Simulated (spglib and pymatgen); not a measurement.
# Pr2Al3Ge: a form to analyse

Data:

```yaml
crystal:
  lattice:
    - [4.33390, 0.00000, 0.00000]
    - [0.00000, 4.34431, 0.00000]
    - [0.00000, 0.00000, 7.51569]
  atoms:
    - { symbol: Pr, position: [0.50000, 0.00000, 0.99479] }
    - { symbol: Pr, position: [0.00000, 0.00000, 0.50451] }
    - { symbol: Al, position: [0.00000, 0.50000, 0.16864] }
    - { symbol: Al, position: [0.00000, 0.50000, 0.83332] }
    - { symbol: Al, position: [0.50000, 0.50000, 0.33439] }
    - { symbol: Ge, position: [0.50000, 0.50000, 0.66434] }
```

Q: Find the space group, the conventional cell and the occupied Wyckoff positions.

A: Orthorhombic, point group mm2, Pearson symbol oP6; the primitive cell holds 6 atoms. Sites, in one of the equivalent choices of origin:

Space group Pmm2 (No. 25); a = 4.3339 Å, b = 4.3443 Å, c = 7.5157 Å, α = 90.00°, β = 90.00°, γ = 90.00°

| atom | site | symmetry | x | y | z |
|---|---|---|---|---|---|
| Pr | 1c | mm2 | 0.5000 | 0.0000 | 0.9948 |
| Pr | 1a | mm2 | 0.0000 | 0.0000 | 0.5045 |
| Al | 1b | mm2 | 0.0000 | 0.5000 | 0.1686 |
| Al | 1b | mm2 | 0.0000 | 0.5000 | 0.8333 |
| Al | 1d | mm2 | 0.5000 | 0.5000 | 0.3344 |
| Ge | 1d | mm2 | 0.5000 | 0.5000 | 0.6643 |

Structure: Materials Project mp-1219929, relaxed with DFT. By spglib and pymatgen, symprec 0.01 Å.
